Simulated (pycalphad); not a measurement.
# Effect of Al content in Fe-Al

Source of the numbers: pycalphad with the COST 507 light-alloy database (1999); pressure 1 atm. These are 1990s assessments: newer ones move some temperatures and phases. Phase fractions are per mole of atoms. Kinetics are ignored, which matters at the lower temperatures.

```json
[
 {"alloy": "Fe-17.67Al (at.%)", "liquidus (K)": "1798", "first solid": "BCC_A2", "solidus (K)": "1795", "phases at 500 K": "BCC_B2 1.00"},
 {"alloy": "Fe-53.02Al (at.%)", "liquidus (K)": "(withheld)", "first solid": "(withheld)", "solidus (K)": "(withheld)", "phases at 500 K": "(withheld)"},
 {"alloy": "Fe-70.7Al (at.%)", "liquidus (K)": "1434", "first solid": "AL5FE2", "solidus (K)": "1430", "phases at 500 K": "AL5FE2 0.85, AL2FE 0.15"}
]
```

**Question.** Complete the blanks.

**Answer.** 
- Fe-53.02Al (at.%), liquidus (K): 1567
- Fe-53.02Al (at.%), first solid: BCC_B2
- Fe-53.02Al (at.%), solidus (K): 1495
- Fe-53.02Al (at.%), phases at 500 K: BCC_B2 0.81, AL2FE 0.19

Database names, with the compositions (at.%) that they take in these runs: AL2FE: Al 67 Fe 33; AL5FE2: Al 71 Fe 29. BCC_A2 is bcc; BCC_B2 is ordered bcc (B2).
